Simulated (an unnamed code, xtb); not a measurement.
Dissociation curve of NaH, singlet.

Levels of theory: GFN1-xTB (xtb); RCCSD = CCSD on RHF/aug-cc-pVQZ, frozen core run with the unnamed code; UKS-PBE = unrestricted PBE/aug-cc-pVQZ in the unnamed code; UMP2 = MP2 on UHF/aug-cc-pVQZ, frozen core run with the unnamed code; RKS-PBE = restricted PBE/aug-cc-pVQZ run with the unnamed code.

Energies are in eV, each relative to the lowest point of its own curve near equilibrium.

```tsv
R / Å	GFN1-xTB	RCCSD	UKS-PBE	UMP2	RKS-PBE
1.41	0.413	1.130	0.983	1.130	0.983
1.53	0.127	0.570	0.477	0.565	0.477
1.64	0.022	0.259	0.202	0.253	0.202
1.70	0.002	0.150	0.109	0.145	0.109
1.76	0.000	0.075	0.048	0.070	0.048
1.82	0.011	0.028	0.014	0.025	0.014
1.89	0.039	0.003	0.000	0.001	0.000
1.93	0.060	0.000	0.003	0.000	0.003
1.98	0.092	0.006	0.016	0.009	0.016
2.07	0.162	0.041	0.060	0.048	0.060
2.22	0.315	0.146	0.175	0.163	0.175
2.37	0.494	0.287	0.323	0.406	0.323
2.53	0.700	0.458	0.498	0.763	0.498
2.85	1.145	0.812	0.854	1.215	0.854
3.13	1.567	1.101	1.129	1.430	1.144
3.45	2.073	1.382	1.363	1.564	1.434
3.78	2.597	1.604	1.534	1.637	1.683
4.19	3.215	1.781	1.676	1.681	1.926
4.63	3.797	1.878	1.769	1.702	2.120
5.15	4.333	1.924	1.832	1.713	2.281
5.66	4.696	1.940	1.848	1.717	2.388
6.69	—	1.948	1.849	1.719	2.512
7.53	—	1.949	1.849	1.719	2.564
```

At the longest distance, 7.53 Å, RKS-PBE lies highest above its minimum (2.564 eV) and UMP2 lowest (1.719 eV).

A dash means that the run gave no value there, or that the column was ended at a point which the program doubted or which failed a test of continuity chosen for this set; such a test can also cut sound points.

With two correlated electrons CCSD is exact in the basis where it finds the lowest root (RCCSD). The unrestricted determinant behind UKS-PBE is spin-contaminated at 3.13 to 7.53 Å (<S²> up to 1.0, against 0.00 for a pure singlet). The unrestricted determinant behind UMP2 is spin-contaminated at 2.37 to 7.53 Å (<S²> up to 1.0, against 0.00 for a pure singlet). The restricted form behind RKS-PBE keeps the bonding electrons paired and can't separate into open-shell fragments.
